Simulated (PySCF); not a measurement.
Gas-phase reaction: C4H8 (isobutene) + 2 H ⇌ C4H10 (n-butane)

Energies from PySCF (xtb for GFN2), thermal terms from the rigid-rotor harmonic-oscillator model, ideal gas at 1 bar. 'Table' is the NASA 1993 thermochemical table (part measured, part estimated). † marks an energy on the PBE0/def2-TZVP geometry and frequencies; other levels use their own. MP2 freezes the core. 6-31G* has spherical d functions here. Open shells (unrestricted): H (multiplicity 2); the rest are closed-shell singlets. GFN2 has no spin-polarisation term. B3LYP is the form with VWN-RPA correlation. MP2 isn't extrapolated to the basis-set limit.

| level | ΔH°(298 K), kJ |
|---|---|
| table | -544.7 |
| B3LYP/def2-TZVP† | -538.5 |
| BLYP/def2-TZVP† | (withheld) |
| GFN2-xTB | (withheld) |
| HF/6-31G* | -446.6 |
| MP2/def2-SVP† | (withheld) |
| PBE/def2-SVP | (withheld) |
| PBE/def2-TZVP† | -523.7 |
| PBE0/def2-SVP† | -542.2 |

Complete the blanks.


- BLYP/def2-TZVP†, ΔH°(298 K), kJ: -519.1
- GFN2-xTB, ΔH°(298 K), kJ: -641.6
- MP2/def2-SVP†, ΔH°(298 K), kJ: -514.8
- PBE/def2-SVP, ΔH°(298 K), kJ: -529.3
